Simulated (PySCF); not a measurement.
Gas-phase reaction: 2 BF(OH)2 → B2O2 + 2 H2O + F2

Computed with PySCF and rigid-rotor harmonic-oscillator thermochemistry at 1 bar. † marks an energy on the PBE0/def2-TZVP geometry and frequencies; other levels use their own. 6-31G* has spherical d functions here. All species are closed-shell singlets. BF(OH)2: computed as isolated molecules; such fragments, hydroxides, amides, oligomers or adducts are transient or little studied in the gas.

HF/6-31G* gives ΔH°(298 K) = 1268 kJ.

What do PBE0/def2-QZVP†, PBE/def2-SVP, r2SCAN/def2-TZVP† give?

PBE0/def2-QZVP†: 1180 kJ; PBE/def2-SVP: 1167 kJ; r2SCAN/def2-TZVP†: 1186 kJ. For scale, ΔH°(298 K) is 1268 kJ at this level, 1183 kJ at ωB97M-V/def2-TZVP†, and runs from 919 to 1276 kJ over the 20 levels computed († marks an energy on the PBE0/def2-TZVP geometry).
